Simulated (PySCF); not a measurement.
Gas-phase reaction: 2 SiO(OH)2 ⇌ Si2O2 + 2 O2 + 4 H

Computed with PySCF (xtb for GFN2) and rigid-rotor harmonic-oscillator thermochemistry at 1 bar. † marks an energy on the PBE0/def2-TZVP geometry and frequencies; other levels use their own. 6-31G* has spherical d functions here. Open shells (unrestricted): O2 (multiplicity 3), H (multiplicity 2); the rest are closed-shell singlets. GFN2 has no spin-polarisation term. B3LYP is the form with VWN-RPA correlation. SiO(OH)2, Si2O2: computed as isolated molecules; such fragments, hydroxides, amides, oligomers or adducts are transient or little studied in the gas.

```
level               ΔH°(298 K), kJ
------------------  --------------
B3LYP/6-31G*                     …
GFN2-xTB                         …
HF/6-31G*                        …
HF/def2-TZVP†                 1681
PBE/def2-SVP                  1800
PBE/def2-TZVP†                1903
PBE0/def2-TZVP                1938
LDA/def2-TZVP†                2128
ωB97X-V/def2-TZVP†               …
```

### Question
Some entries are withheld; supply them.

### Answer

- B3LYP/6-31G*, ΔH°(298 K), kJ: 1832
- GFN2-xTB, ΔH°(298 K), kJ: 2907
- HF/6-31G*, ΔH°(298 K), kJ: 1549
- ωB97X-V/def2-TZVP†, ΔH°(298 K), kJ: 1967
